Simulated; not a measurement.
**Functionals side by side, with their cost (level): CdPbS₂ (P1, 4 atoms in the cell)**

```yaml
crystal:
  lattice:
    - [2.03929, 1.17738, 6.62259]
    - [-2.03929, 1.17738, 6.62259]
    - [0.00000, -2.35476, 6.62259]
  atoms:
    - { symbol: Cd, position: [0.99935, 0.99941, 0.99564] }
    - { symbol: Pb, position: [0.50765, 0.50501, 0.48694] }
    - { symbol: S, position: [0.73758, 0.73524, 0.75641] }
    - { symbol: S, position: [0.25542, 0.26034, 0.26101] }
```

Program: an electronic-structure code, default PAW files made with PBE; each row names its functional.

Base settings: basis.ecutwfc = 420 eV; kpoints.mp_grid.grid = 4 4 4; hamiltonian.xc = pbe0; hamiltonian.pseudopotentials = {kind: paw} (the program's default PAW files); scf.occupations.method = fixed.

Differences are taken from PBE0, a reference of convenience: it is no measurement, and no ranking of the functionals follows.

Core times come from one kind of shared machine and are given to one figure; runs under 30 s give none.

The starting cell comes from a database of computed structures (which also holds hypothetical and non-ambient phases and stackings), without a prior relaxation at this level. Its atoms were displaced at random from the sites of space group no. 166. Spin-orbit coupling is off. The program's pressure includes its estimate of the finite-basis (Pulay) stress.

```
level   gap on the mesh less reference (eV)  pressure less reference (GPa)  largest difference in the force on any atom (eV/Å)  core time / reference (rough)
------  -----------------------------------  -----------------------------  --------------------------------------------------  -----------------------------
PBEsol                               -1.336                          -1.89                                               0.056                              –
HSE06                                -0.619                           0.07                                               0.011                              1
PBE0                                  0.000                           0.00                                               0.000                              1
```

PBEsol ran in under 30 s, against roughly 300 s for PBE0.

Keys are those of the program.
